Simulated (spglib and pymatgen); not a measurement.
Space group P6₃/mmc (No. 194); a = b = 6.1950 Å, c = 4.4771 Å, α = β = 90.00°, γ = 120.00°

| atom | site | symmetry | x | y | z |
|---|---|---|---|---|---|
| Er | 2d | -6m2 | 0.6667 | 0.3333 | 0.2500 |
| Ga | 6h | mm2 | 0.1469 | 0.2938 | 0.2500 |

### Question
Decompose the zone-centre vibrations into irreducible representations and say which are IR or Raman active.

### Answer
Point group 6/mmm, 8 atoms in the primitive cell, 24 modes. Γ = A1g + A2g + 2B1g + E1g + 3E2g + 2A2u + B1u + B2u + 3E1u + E2u. Acoustic: A2u + E1u. IR active: A2u + 2E1u. Raman active: A1g + E1g + 3E2g. Silent: A2g + 2B1g + B1u + B2u + E2u. (Labels as in phonopy's character tables, standard setting.)

Structure: Materials Project mp-1184195, relaxed with DFT. Worked out with spglib and pymatgen to 0.01 Å.
